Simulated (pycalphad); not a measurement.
An equivalent pycalphad script:

```python
from pycalphad import Database, equilibrium, calculate, variables as v
import numpy as np
db = Database('COST507.tdb')
comps = ['MG', 'AL', 'CU', 'VA']
phases = ['ALCU_DELTA', 'ALCU_EPSILON', 'ALCU_ETA', 'ALCU_PRIME', 'ALCU_THETA', 'ALCU_ZETA', 'ALMG_BETA', 'ALMG_EPS', 'ALMG_GAMMA', 'BCC_A2', 'CUMG2', 'FCC_A1', 'GAMMA_D83', 'GAMMA_H', 'HCP_A3', 'LAVES_C15', 'LAVES_C36', 'LIQUID', 'QPHASE', 'SPHASE', 'TAU', 'VPHASE']
eq = equilibrium(db, comps, phases, {v.X('AL'): 0.0066, v.X('CU'): 0.0983, v.T: np.arange(1050, 349, -25), v.P: 101325, v.N: 1}, output=['HM', 'SM'])
```

All values are pycalphad results on the COST 507 light-alloy database (1999) (1 atm), not direct measurements. The data set is of 1999 and partly superseded. Phase fractions are per mole of atoms. Kinetics are ignored, which matters at the lower temperatures.

Results at three of the temperatures:

```
T = 850.00 K, P = 101325 Pa, N = 1 mol of atoms
G = -40615 J/mol, H = 21386 J/mol, S = 72.94 J/(mol K)  (SER reference)
chemical potentials (J/mol): Mg -36987, Al -74117, Cu -71404
phase             fraction      x(Mg)      x(Al)      x(Cu)
LIQUID              1.0000     0.8951     0.0066     0.0983
```

```
T = 700.00 K, P = 101325 Pa, N = 1 mol of atoms
G = -30921 J/mol, H = 7939 J/mol, S = 55.51 J/(mol K)  (SER reference)
chemical potentials (J/mol): Mg -28004, Al -60532, Cu -55493
phase             fraction      x(Mg)      x(Al)      x(Cu)
HCP_A3              0.7185     0.9992   0.000531   0.000243
CUMG2               0.2498     0.6667       none     0.3333
LAVES_C15           0.0317     0.3356     0.1959     0.4684
```

```
T = 500.00 K, P = 101325 Pa, N = 1 mol of atoms
G = -20723 J/mol, H = 2305 J/mol, S = 46.06 J/(mol K)  (SER reference)
chemical potentials (J/mol): Mg -17789, Al -46881, Cu -45683
phase             fraction      x(Mg)      x(Al)      x(Cu)
HCP_A3              0.7167     0.9999    6.8e-05   6.93e-06
CUMG2               0.2520     0.6667       none     0.3333
LAVES_C15           0.0313     0.3335     0.2095     0.4570
```

Changes of the phase set, refined by bisection:

| T (K) | phases above | phases below |
|---|---|---|
| 830.6 | liquid | hcp + liquid |
| 754.5 | hcp + liquid | CUMG2 + hcp + liquid |
| 754.3 | CUMG2 + hcp + liquid | CUMG2 + hcp + LAVES_C15 |

Database names, with the compositions (at.%) that they take in these runs: CUMG2: Mg 67 Cu 33; LAVES_C15: Cu 45-47 Mg 33 Al 19-22. HCP_A3 is hcp. An entry "none" or "no" means that the model of the phase leaves that element out.
